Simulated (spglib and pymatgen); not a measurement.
Simulated powder pattern, Co Kα, λ = 1.79026 Å (kinematic, ideal powder, no thermal factors, no anomalous dispersion; the 14 strongest lines at most, above 1 %, up to 2θ = 90°):

```tsv
2θ (°)	I/Imax (%)
15.74	100
28.23	71
31.47	99
36.29	74
42.23	77
47.84	70
50.67	33
56.42	30
58.39	17
61.49	16
65.69	21
78.74	15
81.46	14
85.25	21
```

Q: Which structure gives this pattern?
A. K2Sn2O3, R-3m, hexagonal axes (No. 166), a = b = 6.0174 Å, c = 14.2025 Å, α = β = 90.00°, γ = 120.00°
B. KSnSb, P6₃mc (No. 186), a = b = 4.4154 Å, c = 13.0773 Å, α = β = 90.00°, γ = 120.00°
C. TiSnSb, Fddd, origin choice 1 (No. 70), a = 5.4834 Å, b = 9.8103 Å, c = 19.4929 Å, α = β = γ = 90.00°
D. K2SnS3, P-1 (No. 2), a = 6.7720 Å, b = 7.4852 Å, c = 8.2602 Å, α = 75.60°, β = 73.06°, γ = 66.94°

A: B, KSnSb, P6₃mc (No. 186), a = b = 4.4154 Å, c = 13.0773 Å, α = β = 90.00°, γ = 120.00°

Other candidates: TiSnSb, DFT-relaxed, Materials Project mp-7126; K2Sn2O3, DFT-relaxed, Materials Project mp-7502; K2SnS3, DFT-relaxed, Materials Project mp-1120733.

Structure: Materials Project mp-3486, relaxed with DFT. (spglib and pymatgen; tolerance 0.01 Å.)
